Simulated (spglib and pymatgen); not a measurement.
```cif
data_B18Fe36Nd3
_chemical_formula_sum 'Nd3 Fe36 B18'
_space_group_name_H-M_alt 'R-3m :H'
_space_group_IT_number 166
_space_group_name_Hall '-R 3 2"'
_cell_length_a 9.58751
_cell_length_b 9.58751
_cell_length_c 7.46792
_cell_angle_alpha 90.000
_cell_angle_beta 90.000
_cell_angle_gamma 120.000
loop_
_atom_site_label
_atom_site_type_symbol
_atom_site_symmetry_multiplicity
_atom_site_Wyckoff_symbol
_atom_site_fract_x
_atom_site_fract_y
_atom_site_fract_z
_atom_site_occupancy
Nd1 Nd 3 a 0.00000 0.00000 0.00000 1
Fe1 Fe 18 g 0.36914 0.36914 0.50000 1
Fe2 Fe 18 h 0.08937 0.17875 0.36661 1
B1 B 18 h 0.18199 0.36399 0.04869 1
```

Question: Describe the stacking of atomic layers parallel to (012) and the surface mesh of an ideal cut.

Answer: Surface mesh 6.069 Å × 9.588 Å, angle 90.0°, area 58.19 Å². The stacking repeats (up to a lateral shift) every 3.405 Å. Layers (atoms within 0.1 Å grouped), per mesh:

```
layer  height (Å)   atoms  gap to next (Å)
-----  ----------  ------  ---------------
1            0.01   Fe B2             0.29
2            0.30  Nd Fe2             0.29
3            0.59   B2 Fe             0.94
4            1.53     Fe4             0.34
5            1.87       B             0.26
6            2.13       B             0.34
7            2.47     Fe4             0.94
```

The structure is the DFT-relaxed one (GGA, GGA+U or r2SCAN) of Materials Project entry mp-641957. Worked out with spglib and pymatgen to 0.01 Å.
